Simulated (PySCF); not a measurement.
Gas-phase reaction: (CH3)3SiH + C4H8 (isobutene) ⇌ CH3SiH + 2 C3H7 (n-propyl)

Energies from PySCF, thermal terms from the rigid-rotor harmonic-oscillator model, ideal gas at 1 bar. † marks an energy on the PBE0/def2-TZVP geometry and frequencies; other levels use their own. 6-31G* has spherical d functions here. Open shells (unrestricted): C3H7 (n-propyl) (multiplicity 2); the rest are closed-shell singlets. No R ln 2 is added for the mirror-image form of C3H7 (n-propyl). CH3SiH: computed as isolated molecules; such fragments, hydroxides, amides, oligomers or adducts are transient or little studied in the gas. The harmonic model lacks anharmonicity and excited electronic states, which grow with temperature; levels with a mode under 35 cm⁻¹ are left out. Internal rotation in (CH3)3SiH, C4H8 (isobutene), CH3SiH, C3H7 (n-propyl) is treated as a harmonic vibration of one conformer, which makes the entropy rough.

| level | ΔE electronic, kJ | ΔH°(298 K), kJ | ΔS°(298 K), J/K | ΔG°(600 K), kJ |
|---|---|---|---|---|
| HF/6-31G* | 439 | 421 | 209 | 295 |
| HF/def2-TZVP† | 457 | 440 | 216 | 311 |
| PBE/def2-SVP | 564 | 548 | 215 | 419 |
| PBE/def2-TZVP† | 570 | 553 | 216 | 424 |
| PBE0/def2-SVP† | 560 | 543 | 216 | 413 |
| PBE0/def2-TZVP | 568 | 551 | 216 | 421 |
| r2SCAN/def2-TZVP† | 569 | 552 | 216 | 423 |
| LDA/def2-TZVP† | 640 | 624 | 216 | 494 |
ΔH° is lowest at HF/6-31G* and highest at LDA/def2-TZVP†. No reference value is set beside these.
